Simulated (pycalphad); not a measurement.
## Effect of Li content in Al-Li-Cu

All values are pycalphad results on the COST 507 light-alloy database (1999) (1 atm), not direct measurements. The database dates from 1999; later assessments differ in places, in temperatures and in the compounds included. Phase fractions are per mole of atoms. Diffusion is slow at the low end, where real alloys seldom reach equilibrium.

Problem. One of these alloys has its liquidus at 587 °C, its solidus at 533 °C, and holds fcc 0.64, ALCULI_TB 0.29, ALCULI_T1 0.07 at 127 °C. Which?
(A) Al-0.9373Li-23.27Cu (wt.%)
(B) Al-0.05826Li-22.69Cu (wt.%)
(C) Al-0.1731Li-22.77Cu (wt.%)
(D) Al-0.2297Li-22.8Cu (wt.%)
(E) Al-0.3457Li-22.88Cu (wt.%)

Solution. A, Al-0.9373Li-23.27Cu (wt.%). The others: Al-0.05826Li-22.69Cu (wt.%), liquidus 593, solidus 545; Al-0.1731Li-22.77Cu (wt.%), liquidus 593, solidus 541; Al-0.2297Li-22.8Cu (wt.%), liquidus 592, solidus 539; Al-0.3457Li-22.88Cu (wt.%), liquidus 592, solidus 535

Database names, with the compositions (at.%) that they take in these runs: ALCULI_TB: Al 60 Cu 32 Li 8; ALCULI_T1: Al 50 Li 25 Cu 25.
